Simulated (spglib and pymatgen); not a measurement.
Film: Ta2Mo2O11, R-3m, hexagonal axes (No. 166), a = b = 5.6485 Å, c = 25.6988 Å, α = β = 90.00°, γ = 120.00°.

Substrate: SrTiO3, Pm-3m (No. 221), a = b = c = 3.9127 Å, α = β = γ = 90.00°; face (001).

**Question.** How well do low-index faces of Ta2Mo2O11 match SrTiO3 (001)? Give a small common cell within about 3 % in length and 1 % in angle.

**Answer.** One answer among several that fit: lattice matching after Zur and McGill, cells up to 250 Å², about 3 % in length and 1 % in angle, strain as put on the film; geometry alone, chemistry at the interface ignored.

```json
[
 {"film face": "(001)", "film meshes": "5", "substrate meshes": "9", "area (Å²)": "137.8", "side 1 (Å)": "5.53", "side 2 (Å)": "25.05", "angle (°)": "83.7", "strain 1 (%)": "-2.0", "strain 2 (%)": "+1.8"},
 {"film face": "(100)", "film meshes": "none", "substrate meshes": "–", "area (Å²)": "–", "side 1 (Å)": "–", "side 2 (Å)": "–", "angle (°)": "–", "strain 1 (%)": "–", "strain 2 (%)": "–"},
 {"film face": "(110)", "film meshes": "none", "substrate meshes": "–", "area (Å²)": "–", "side 1 (Å)": "–", "side 2 (Å)": "–", "angle (°)": "–", "strain 1 (%)": "–", "strain 2 (%)": "–"},
 {"film face": "(012)", "film meshes": "3", "substrate meshes": "10", "area (Å²)": "153.1", "side 1 (Å)": "5.53", "side 2 (Å)": "27.67", "angle (°)": "90.0", "strain 1 (%)": "-2.0", "strain 2 (%)": "+0.6"}
]
```

SrTiO3: Structure: Materials Project mp-5229, relaxed with DFT.

The structure is the DFT-relaxed one (GGA, GGA+U or r2SCAN) of Materials Project entry mp-1186878. (spglib and pymatgen; tolerance 0.01 Å.)
